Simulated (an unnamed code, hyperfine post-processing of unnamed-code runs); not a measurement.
# From spin density to shift: 7Li in Li2InFeP4O14

A spin-polarised calculation (DFT, PBEsol+U, plane-wave PAW, default files (PAW set soft_2), collinear spin, scalar-relativistic; the unnamed code) with all Fe moments parallel (S = 2.5 each) puts a spin density ρ↑ − ρ↓ of 0.003128 e/Å³, counted along the moments, at one Li nucleus (1 Fe through links of 97° (2)). Take g = 2, spin-only moments and Θ = 0 K (a pure Curie law); γ/2π of 7Li is 16.5483 MHz/T.

**Task.** Find the contact field, the hyperfine constant and the contact shift at 340 K and 380 K, supposing that the crystal is a paramagnet with these local moments at both.

1. A spin density ρ_s carries a moment density μB ρ_s, and the contact field is B_c = (2μ₀/3) μB ρ_s. For 1 e/Å³ that is 7.769 T, so B_c = 0.0243 T.

2. With H = A S·I summed over the ions, A = γB_c/(2πS) = 16.5483 × 0.0243 / 2.5 = 0.161 MHz.

3. In a field B0 the paramagnet reaches only a fraction of saturation, M/M_sat = g μB (S + 1) B0 / [3 k_B (T − Θ)]. At 340 K this is 4.6098e-03 per tesla, or 2.17 % at 4.7 T.

4. The shift is that fraction of B_c over B0, so B0 drops out: δ = 0.0243 × 4.6098e-03 × 10⁶ = 112 ppm at 340 K.

5. At 380 K it scales by (340 − Θ)/(380 − Θ) = 0.895, to 100 ppm.

6. The sign says that the spin at the nucleus is parallel to the Fe moments, as where half-filled orbitals delocalise onto the site. Over this level and the 2 others of the session's ladder with the same moment and an open gap (any hybrids aside), the field runs from 0.0124 to 0.0243 T. Orbital and pseudocontact parts are not included.

Wall times in the study that this comes from, which may hold more runs than are used here (unnamed code, Li2InFeP4O14, 22 atoms), all on 8 threads of Arm Neoverse V1, shared host:

| run | level | k-mesh | cutoff | runs | wall time |
| --- | --- | --- | --- | --- | --- |
| relaxation of atoms and fields at the nuclei | PBEsol+U, spin-polarised | 4×3×3 | 420 eV | 1 | 68 s |
| SCF and fields at the nuclei | PBEsol+U, spin-polarised | 5×3×3 | 420 eV | 2 | 37 to 50 s each |
| SCF and fields at the nuclei | r2SCAN+U, spin-polarised | 5×3×3 | 500 eV | 1 | 65 s |
| SCF and fields at the nuclei (altered settings) | PBEsol+U, spin-polarised | 5×3×3 | 420 eV | 1 | 35 s |

[Hosts, paths, dates, database ids (printed as entryN), source tags and the programs' standing remarks are cut or masked in the printed files.]
